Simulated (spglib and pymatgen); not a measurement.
# Fe2N in Pbcn

Space group Pbcn (No. 60); a = 4.3474 Å, b = 5.4684 Å, c = 4.7463 Å, α = β = γ = 90.00°

```
atom  site  symmetry       x       y       z
----  ----  --------  ------  ------  ------
Fe      8d         1  0.2508  0.1266  0.0847
N       4c       .2.  0.0000  0.3651  0.2500
```

Question: Describe the stacking of atomic layers parallel to (001) and the surface mesh of an ideal cut.

Answer: Surface mesh 4.347 Å × 5.468 Å, angle 90.0°, area 23.77 Å². The stacking repeats (up to a lateral shift) every 4.746 Å. Layers (atoms within 0.1 Å grouped), per mesh:

| layer | height (Å) | atoms | gap to next (Å) |
|---|---|---|---|
| 1 | 0.00 | Fe2 | 0.78 |
| 2 | 0.78 | N2 | 0.78 |
| 3 | 1.57 | Fe2 | 0.80 |
| 4 | 2.37 | Fe2 | 0.78 |
| 5 | 3.16 | N2 | 0.78 |
| 6 | 3.94 | Fe2 | 0.80 |

Coordinates from mp-21476 of the Materials Project (computed, not measured). Worked out with spglib and pymatgen to 0.01 Å.
